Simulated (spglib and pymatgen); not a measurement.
**DyGa4Ni structure problem**

Here is the system:

```
DyGa4Ni
1.0
    2.06241    -7.63649     0.00000
    2.06241     7.63649     0.00000
    0.00000     0.00000     6.57904
Dy Ga Ni
2 8 2
Cartesian
  2.06241   1.80633   1.64476
  2.06241  -1.80633   4.93428
  0.00000   0.00000   3.28952
  0.00000   0.00000   0.00000
  2.06241  -1.10424   1.64476
  2.06241   1.10424   4.93428
  2.06241   4.78945   2.95373
  2.06241  -4.78945   3.62531
  2.06241  -4.78945   6.24325
  2.06241   4.78945   0.33579
  2.06241  -3.43061   1.64476
  2.06241   3.43061   4.93428
```

### Question
Determine the space group and list the independent atoms.

### Answer
Orthorhombic, point group mmm, Pearson symbol oS24; the primitive cell holds 12 atoms. Sites, in one of the equivalent choices of origin:

Space group Cmcm (No. 63); a = 4.1248 Å, b = 15.2730 Å, c = 6.5790 Å, α = 90.00°, β = 90.00°, γ = 90.00°

```tsv
atom	site	symmetry	x	y	z
Dy	4c	m2m	0.0000	0.6183	0.2500
Ga	4a	2/m..	0.0000	0.0000	0.0000
Ga	4c	m2m	0.0000	0.4277	0.2500
Ga	8f	m..	0.0000	0.1864	0.5510
Ni	4c	m2m	0.0000	0.2754	0.2500
```

Structure: Materials Project mp-1101844, relaxed with DFT. (spglib and pymatgen; tolerance 0.01 Å.)
